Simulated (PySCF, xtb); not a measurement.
trifluoroiodomethane cation (CF₃I), SMILES FC(F)(F)I (connectivity only; charge and spin as stated), charge +1, multiplicity 2.

Geometry: B3LYP-D3(BJ)/def2-SVP. A frequency run showed that this geometry is not a minimum. The multiplicity is an assumed one; other spin states were not compared. The def2 effective core potentials stand for the cores of I; spin–orbit coupling is left out.

Calculation: PySCF with IEF-PCM-M06-2X/def2-SVP.

The values are the electrostatic part of the solvation free energy, E(continuum) − E(gas) at the gas-phase geometry, in a cavity of scaled van der Waals radii (PySCF's table); cavitation and dispersion terms are not included.

Q: Estimate the values in water (ε = 78.36), tetrahydrofuran (ε = 7.43), benzene (ε = 2.27). (An estimate is asked for; the answer gives what the named calculation found.)

A: 
| solvent | ε | ΔG(elec) (kcal/mol) |
|---|---|---|
| water | 78.36 | -61.5 |
| tetrahydrofuran | 7.43 | -53.6 |
| benzene | 2.27 | -34.3 |

For comparison, GFN2-xTB/ALPB(water) (xtb, at the GFN2-xTB geometry, all terms of that model) gives -51.5 kcal/mol.
